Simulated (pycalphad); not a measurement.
An equivalent pycalphad script:

```python
from pycalphad import Database, equilibrium, calculate, variables as v
import numpy as np
db = Database('COST507.tdb')
comps = ['FE', 'MN', 'VA']
phases = ['BCC_A2', 'CBCC_A12', 'CUB_A13', 'FCC_A1', 'LIQUID']
eq = equilibrium(db, comps, phases, {v.X('MN'): 0.003, v.T: np.arange(2050, 499, -40), v.P: 101325, v.N: 1}, output=['HM', 'SM'])
```

All values are pycalphad results on the COST 507 light-alloy database (1999) (1 atm), not direct measurements. The database dates from 1999; later assessments differ in places, in temperatures and in the compounds included. Amounts are mole fractions of atoms. Diffusion is slow at the low end, where real alloys seldom reach equilibrium.

Results at three of the temperatures:

```
T = 1570.00 K, P = 101325 Pa, N = 1 mol of atoms
G = -87035 J/mol, H = 48284 J/mol, S = 86.19 J/(mol K)  (SER reference)
chemical potentials (J/mol): Fe -86779, Mn -172158
phase             fraction      x(Fe)      x(Mn)
FCC_A1              1.0000     0.9970     0.0030
```

```
T = 1370.00 K, P = 101325 Pa, N = 1 mol of atoms
G = -70286 J/mol, H = 40999 J/mol, S = 81.23 J/(mol K)  (SER reference)
chemical potentials (J/mol): Fe -70060, Mn -145447
phase             fraction      x(Fe)      x(Mn)
FCC_A1              1.0000     0.9970     0.0030
```

```
T = 1210.00 K, P = 101325 Pa, N = 1 mol of atoms
G = -57630 J/mol, H = 35420 J/mol, S = 76.90 J/(mol K)  (SER reference)
chemical potentials (J/mol): Fe -57428, Mn -124935
phase             fraction      x(Fe)      x(Mn)
FCC_A1              1.0000     0.9970     0.0030
```

Changes of the phase set, refined by bisection:

```
T (°C)     phases above     phases below
------  ---------------  ---------------
1536.3           LIQUID  BCC_A2 + LIQUID
1535.8  BCC_A2 + LIQUID           BCC_A2
1401.2           BCC_A2  BCC_A2 + FCC_A1
1400.7  BCC_A2 + FCC_A1           FCC_A1
897.7            FCC_A1  BCC_A2 + FCC_A1
888.2   BCC_A2 + FCC_A1           BCC_A2
```

FCC_A1 is fcc; BCC_A2 is bcc.
